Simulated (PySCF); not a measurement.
FSi, SMILES F[Si] (connectivity only; charge and spin as stated), charge +1, multiplicity 1. Geometry optimised at B3LYP-D3(BJ)/def2-TZVPD.

Calculation: B3LYP-D3(BJ)/def2-TZVPD in PySCF.

Harmonic wavenumbers (cm⁻¹): 1018. Rotational constants (GHz): 18.74 (linear); symmetry number 1.

Task: Work out the zero-point energy and the ideal-gas rigid-rotor harmonic-oscillator thermochemistry at 298.15 K and 1 atm.

Result: ZPE = ½ Σ hcν = ½ × 1018 cm⁻¹ = 6.09 kJ/mol. H − E(el) = 14.85 kJ/mol. Entropy in J/(mol K): translation 156.79, rotation 56.57, vibration 0.36, total 213.72. G − E(el) = -48.87 kJ/mol. Cp = 30.60 J/(mol K).
